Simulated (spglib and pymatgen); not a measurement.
Here is the system:

```
CELL_PARAMETERS angstrom
      2.86378     1.65341     4.69287
     -2.86378     1.65341     4.69287
      0.00000    -3.30681     4.69287
ATOMIC_POSITIONS crystal
  La 0.73969 0.73969 0.73969
  La 0.23969 0.23969 0.23969
  Mo 0.48842 0.48842 0.48842
  Mo 0.98842 0.98842 0.98842
  N  0.82212 0.70543 0.26266
  N  0.26266 0.82212 0.70543
  N  0.70543 0.26266 0.82212
  N  0.76266 0.20543 0.32212
  N  0.20543 0.32212 0.76266
  N  0.32212 0.76266 0.20543
```

Problem. Find the space group, the conventional cell and the occupied Wyckoff positions.

Solution. Trigonal, point group 3m, Pearson symbol hR10; the primitive cell holds 10 atoms. Sites, in one of the equivalent choices of origin:

Space group R3c, hexagonal axes (No. 161); a = 5.728 Å, b = 5.728 Å, c = 14.079 Å, α = 90.00°, β = 90.00°, γ = 120.00°

```tsv
atom	site	symmetry	x	y	z
La	6a	3.	0.0000	0.0000	0.2603
Mo	6a	3.	0.0000	0.0000	0.0116
N	18b	1	0.2246	0.3326	0.0699
```

Coordinates from mp-989552 of the Materials Project (computed, not measured). (spglib and pymatgen; tolerance 0.01 Å.)
